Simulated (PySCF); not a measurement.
Gas-phase reaction: 3 SiCl₂F₂ → SiCl₃ + 3 Cl + 2 SiF₃

Energies from PySCF, thermal terms from the rigid-rotor harmonic-oscillator model, ideal gas at 1 bar. † marks an energy on the PBE0/def2-TZVP geometry and frequencies; other levels use their own. CCSD(T) freezes the core. 6-31G* has spherical d functions here. Open shells (unrestricted): SiCl₃ (multiplicity 2), Cl (multiplicity 2, electronic degeneracy 6), SiF₃ (multiplicity 2); the rest are closed-shell singlets. Spin-orbit splitting is ignored; it lowers the true energy and changes the entropy of Cl. B3LYP is the form with VWN-RPA correlation. CCSD(T) isn't extrapolated to the basis-set limit; its ΔH°(298 K) is 1341.0 kJ in def2-SVP and 1411.8 kJ in def2-TZVPP. The harmonic model lacks anharmonicity and excited electronic states, which grow with temperature; levels with a mode under 35 cm⁻¹ are left out.

ΔH° and ΔS° at 298 K: B3LYP/6-31G* 1344 kJ, 422 J/K; CCSD(T)/def2-SVP† 1341 kJ, 422 J/K; HF/6-31G* 1079 kJ, 425 J/K.

### Question
With the heat capacities included, give log10 K (1 bar) at 600, 800, 1000, 1400, 1600 K from B3LYP/6-31G*, CCSD(T)/def2-SVP†, HF/6-31G*.

### Answer
```
T (K)  B3LYP/6-31G*  CCSD(T)/def2-SVP†  HF/6-31G*
-----  ------------  -----------------  ---------
600           -94.9              -94.7      -71.7
800           -65.7              -65.5      -48.3
1000          -48.2              -48.1      -34.2
1400          -28.2              -28.1      -18.2
1600          -22.0              -21.9      -13.2
```
